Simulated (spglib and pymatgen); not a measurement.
# Zr4Rh2N: a form to analyse

```cif
data_N16Rh32Zr64
_chemical_formula_sum 'Zr64 Rh32 N16'
_space_group_name_H-M_alt 'Fd-3m :1'
_space_group_IT_number 227
_space_group_name_Hall 'F 4d 2 3 -1d'
_cell_length_a 12.39726
_cell_length_b 12.39726
_cell_length_c 12.39726
_cell_angle_alpha 90.000
_cell_angle_beta 90.000
_cell_angle_gamma 90.000
loop_
_atom_site_label
_atom_site_type_symbol
_atom_site_symmetry_multiplicity
_atom_site_Wyckoff_symbol
_atom_site_fract_x
_atom_site_fract_y
_atom_site_fract_z
_atom_site_occupancy
Zr1 Zr 16 c 0.12500 0.12500 0.12500 1
Zr2 Zr 48 f 0.00000 0.00000 0.31714 1
Rh1 Rh 32 e 0.90875 0.90875 0.90875 1
N1 N 16 d 0.62500 0.62500 0.62500 1
```

### Question
Which lines does a powder of this crystal give with Ag Kα radiation (λ = 0.560885 Å)?

### Answer
Simulated powder pattern, Ag Kα, λ = 0.560885 Å (kinematic, ideal powder, no thermal factors, no anomalous dispersion; the 30 strongest lines at most, above 1 %, up to 2θ = 30°):

```csv
2θ (°),d (Å),I/Imax (%),hkl
4.49,7.158,2.4,(111)
8.99,3.579,2.8,(222)
10.38,3.099,2.8,(400)
11.32,2.844,5.8,(331)
12.73,2.531,30,(422)
13.50,2.386,100,(511)+(333)
14.70,2.192,29,(440)
15.38,2.096,5.1,(531)
15.60,2.066,8.1,(442)
17.26,1.869,1.5,(622)
18.03,1.789,6.0,(444)
18.59,1.736,4.4,(711)+(551)
19.49,1.657,2.5,(642)
20.01,1.614,7.7,(731)+(553)
20.85,1.550,2.2,(800)
21.34,1.515,1.2,(733)
22.13,1.461,36,(660)+(822)
22.60,1.432,11,(555)+(751)
22.75,1.422,1.7,(662)
23.35,1.386,1.9,(840)
23.79,1.361,4.9,(911)+(753)
23.93,1.353,7.9,(842)
26.02,1.246,21,(933)+(755)
26.68,1.216,4.3,(10 2 0)+(862)
27.06,1.198,5.6,(951)+(773)
27.19,1.193,5.3,(10 2 2)+(666)
28.70,1.132,1.3,(10 4 2)
29.06,1.118,2.9,(775)+(11 1 1)
```

Structure: Materials Project mp-1194108, relaxed with DFT. By spglib and pymatgen, symprec 0.01 Å.
